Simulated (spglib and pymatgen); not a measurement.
RbAg3Se2: a form to analyse

An unreduced description of a crystal follows.

```cif
data_Ag6Rb2Se4
_chemical_formula_sum 'Ag6 Rb2 Se4'
_space_group_name_H-M_alt 'P 1'
_space_group_IT_number 1
_cell_length_a 8.60402
_cell_length_b 8.60402
_cell_length_c 10.01429
_cell_angle_alpha 117.393
_cell_angle_beta 76.360
_cell_angle_gamma 150.399
loop_
_space_group_symop_operation_xyz
  'x, y, z'
loop_
_atom_site_label
_atom_site_type_symbol
_atom_site_fract_x
_atom_site_fract_y
_atom_site_fract_z
_atom_site_occupancy
Ag1 Ag 0.33512 0.31220 0.32101 1
Ag2 Ag 0.93207 0.64785 0.28731 1
Ag3 Ag 0.53464 0.95488 0.24211 1
Ag4 Ag 0.63686 0.41710 0.52433 1
Ag5 Ag 0.83638 0.05978 0.44543 1
Ag6 Ag 0.23943 0.72413 0.47913 1
Rb1 Rb 0.67303 0.00115 0.83444 1
Rb2 Rb 0.49847 0.37083 0.93200 1
Se1 Se 0.88748 0.44820 0.66519 1
Se2 Se 0.08612 0.28922 0.18502 1
Se3 Se 0.08538 0.08276 0.58142 1
Se4 Se 0.28402 0.92378 0.10125 1
```

Q: Reduce this cell to its standard setting and name the space group.

A: Monoclinic, point group 2/m, Pearson symbol mS24; the primitive cell holds 12 atoms. Sites, in one of the equivalent choices of origin:

Space group C2/m (No. 12); a = 16.6371 Å, b = 4.3959 Å, c = 8.9979 Å, α = 90.00°, β = 113.61°, γ = 90.00°

```csv
atom,site,symmetry,x,y,z
Rb,4i,m,0.1361,0.0000,0.0488
Ag,4i,m,0.3116,0.0000,0.5622
Ag,4i,m,0.0578,0.0000,0.4041
Ag,4i,m,0.4100,0.0000,0.3589
Se,4i,m,0.0198,0.5000,0.2180
Se,4i,m,0.1986,0.0000,0.6982
```

Coordinates from mp-10477 of the Materials Project (computed, not measured). (spglib and pymatgen; tolerance 0.01 Å.)
